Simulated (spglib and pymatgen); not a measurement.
# HgPdF₄ in P2₁/c

```cif
data_F8Hg2Pd2
_chemical_formula_sum 'Hg2 Pd2 F8'
_space_group_name_H-M_alt 'P21/c'
_space_group_IT_number 14
_space_group_name_Hall '-P 2ybc'
_cell_length_a 5.63743
_cell_length_b 5.57268
_cell_length_c 5.57429
_cell_angle_alpha 90.000
_cell_angle_beta 90.532
_cell_angle_gamma 90.000
loop_
_atom_site_label
_atom_site_type_symbol
_atom_site_symmetry_multiplicity
_atom_site_Wyckoff_symbol
_atom_site_fract_x
_atom_site_fract_y
_atom_site_fract_z
_atom_site_occupancy
Hg1 Hg 2 d 0.50000 0.00000 0.50000 1
Pd1 Pd 2 a 0.00000 0.00000 0.00000 1
F1 F 4 e 0.15347 0.32821 0.17581 1
F2 F 4 e 0.32916 0.84563 0.14636 1
```

Decompose the zone-centre vibrations into irreducible representations and say which are IR or Raman active.

Point group 2/m, 12 atoms in the primitive cell, 36 modes. Γ = 6Ag + 6Bg + 12Au + 12Bu. Acoustic: Au + 2Bu. IR active: 11Au + 10Bu. Raman active: 6Ag + 6Bg. Silent: none. (Labels as in phonopy's character tables, standard setting.)

Structure: Materials Project mp-1224125, relaxed with DFT. (spglib and pymatgen; tolerance 0.01 Å.)
